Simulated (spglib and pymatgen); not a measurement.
Simulated powder pattern, Co Kα, λ = 1.79026 Å (kinematic, ideal powder, no thermal factors, no anomalous dispersion; the 14 strongest lines at most, above 1 %, up to 2θ = 90°):

```csv
2θ (°),I/Imax (%)
29.72,7.8
34.85,46
35.11,100
37.05,10
42.52,70
48.19,26
51.77,18
56.10,24
57.65,12
61.71,24
65.52,13
69.16,15
73.02,25
81.92,11
```

**Question.** To which candidate does the pattern belong?
A. SiSnPd5, P4/mmm (No. 123), a = b = 3.9816 Å, c = 6.9375 Å, α = β = γ = 90.00°
B. BaNiSn3, I4mm (No. 107), a = b = 4.8380 Å, c = 11.0111 Å, α = β = γ = 90.00°
C. BaSn3Pd, I4mm (No. 107), a = b = 4.9367 Å, c = 11.2702 Å, α = β = γ = 90.00°
D. LaSn2Pd, Cmcm (No. 63), a = 4.5569 Å, b = 19.2588 Å, c = 4.6326 Å, α = β = γ = 90.00°

**Answer.** C, BaSn3Pd, I4mm (No. 107), a = b = 4.9367 Å, c = 11.2702 Å, α = β = γ = 90.00°

Other candidates: BaNiSn3, DFT-relaxed, Materials Project mp-11879; SiSnPd5, DFT-relaxed, Materials Project mp-1077994; LaSn2Pd, DFT-relaxed, Materials Project mp-978016.

Coordinates from mp-11269 of the Materials Project (computed, not measured). Analysis: spglib and pymatgen, 0.01 Å.
